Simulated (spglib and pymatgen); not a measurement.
## ErAsSe: one structure

```
CELL_PARAMETERS angstrom
     17.46622     0.00000     0.00000
      0.00000     3.88639     0.00000
      0.00000     0.00000     3.89999
ATOMIC_POSITIONS crystal
  Er 0.86097 0.75000 0.24069
  Er 0.13903 0.25000 0.75931
  Er 0.63903 0.25000 0.74069
  Er 0.36097 0.75000 0.25931
  As 0.50082 0.25000 0.22347
  As 0.49918 0.75000 0.77653
  As 0.99918 0.75000 0.72347
  As 0.00082 0.25000 0.27653
  Se 0.68782 0.75000 0.24207
  Se 0.31218 0.25000 0.75793
  Se 0.81218 0.25000 0.74207
  Se 0.18782 0.75000 0.25793
```

**Question.** Give the reciprocal lattice vectors (with 2π) and the volume of the Brillouin zone.

**Answer.** rows in 1/Å:
```
0.3597  0.0000  0.0000
0.0000  1.6167  0.0000
0.0000  0.0000  1.6111
```

Zone volume 0.9370 Å⁻³.

**Question.** Reduce the Γ-centred 3×11×11 Monkhorst–Pack mesh by symmetry and time reversal: how many points are left?

**Answer.** 72 of 363.

Structure: Materials Project mp-1102033, relaxed with DFT. By spglib and pymatgen, symprec 0.01 Å.
